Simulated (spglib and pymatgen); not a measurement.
# CsTi$_{2}$Cl$_{7}$ in P2₁/m

Space group P2₁/m (No. 11); a = 6.4913 Å, b = 11.3702 Å, c = 7.3782 Å, α = γ = 90.00°, β = 92.89°

```
atom  site  symmetry       x       y       z
----  ----  --------  ------  ------  ------
Cs      2e         m  0.0652  0.7500  0.3714
Ti      4f         1  0.5849  0.1146  0.1282
Cl      2e         m  0.5591  0.7500  0.1075
Cl      2e         m  0.4443  0.2500  0.3499
Cl      2e         m  0.8826  0.2500  0.1305
Cl      4f         1  0.2676  0.0026  0.1100
Cl      4f         1  0.7407  0.0029  0.3555
```

### Question
Generate every atomic position in the conventional cell.

### Answer
20 atoms, in fractional coordinates:

| atom | x | y | z |
|---|---|---|---|
| Cs | 0.0652 | 0.7500 | 0.3714 |
| Cs | 0.9348 | 0.2500 | 0.6286 |
| Ti | 0.4151 | 0.6146 | 0.8718 |
| Ti | 0.4151 | 0.8854 | 0.8718 |
| Ti | 0.5849 | 0.1146 | 0.1282 |
| Ti | 0.5849 | 0.3854 | 0.1282 |
| Cl | 0.4409 | 0.2500 | 0.8925 |
| Cl | 0.5591 | 0.7500 | 0.1075 |
| Cl | 0.4443 | 0.2500 | 0.3499 |
| Cl | 0.5557 | 0.7500 | 0.6501 |
| Cl | 0.1174 | 0.7500 | 0.8695 |
| Cl | 0.8826 | 0.2500 | 0.1305 |
| Cl | 0.2676 | 0.0026 | 0.1100 |
| Cl | 0.2676 | 0.4974 | 0.1100 |
| Cl | 0.7324 | 0.5026 | 0.8900 |
| Cl | 0.7324 | 0.9974 | 0.8900 |
| Cl | 0.2593 | 0.5029 | 0.6445 |
| Cl | 0.2593 | 0.9971 | 0.6445 |
| Cl | 0.7407 | 0.0029 | 0.3555 |
| Cl | 0.7407 | 0.4971 | 0.3555 |

Coordinates from mp-505663 of the Materials Project (computed, not measured). (spglib and pymatgen; tolerance 0.01 Å.)
